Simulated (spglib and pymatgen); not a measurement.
# Dy(GePt)$_{2}$ structure problem

This cell was written in a non-standard basis with a shifted origin.

```
CELL_PARAMETERS angstrom
      5.59285    -1.73014     8.32871
     -2.45415     4.08671    -9.94686
    -10.38450     2.83034    -4.88250
ATOMIC_POSITIONS crystal
  Dy 0.54826 0.80647 0.04469
  Dy 0.54496 0.80647 0.54469
  Ge 0.79661 0.30647 0.04469
  Ge 0.93055 0.80647 0.04469
  Ge 0.29661 0.30647 0.54469
  Ge 0.16267 0.80647 0.54469
  Pt 0.16741 0.80647 0.04469
  Pt 0.92581 0.80647 0.54469
  Pt 0.29661 0.30647 0.04469
  Pt 0.79661 0.30647 0.54469
```

Problem. Reduce this cell to its standard setting and name the space group.

Solution. Tetragonal, point group 4/mmm, Pearson symbol tP10; the primitive cell holds 10 atoms. Sites, in one of the equivalent choices of origin:

Space group P4/nmm, origin choice 1 (No. 129); a = 4.2454 Å, b = 4.2454 Å, c = 10.1804 Å, α = 90.00°, β = 90.00°, γ = 90.00°

```json
[
 {"atom": "Dy", "site": "2c", "symmetry": "4mm", "x": "0.5000", "y": "0.0000", "z": "0.2483"},
 {"atom": "Ge", "site": "2c", "symmetry": "4mm", "x": "0.0000", "y": "0.5000", "z": "0.1339"},
 {"atom": "Ge", "site": "2b", "symmetry": "-4m2", "x": "0.5000", "y": "0.5000", "z": "0.5000"},
 {"atom": "Pt", "site": "2c", "symmetry": "4mm", "x": "0.0000", "y": "0.5000", "z": "0.3708"},
 {"atom": "Pt", "site": "2a", "symmetry": "-4m2", "x": "0.0000", "y": "0.0000", "z": "0.0000"}
]
```

Structure: Materials Project mp-1079316, relaxed with DFT. (spglib and pymatgen; tolerance 0.01 Å.)
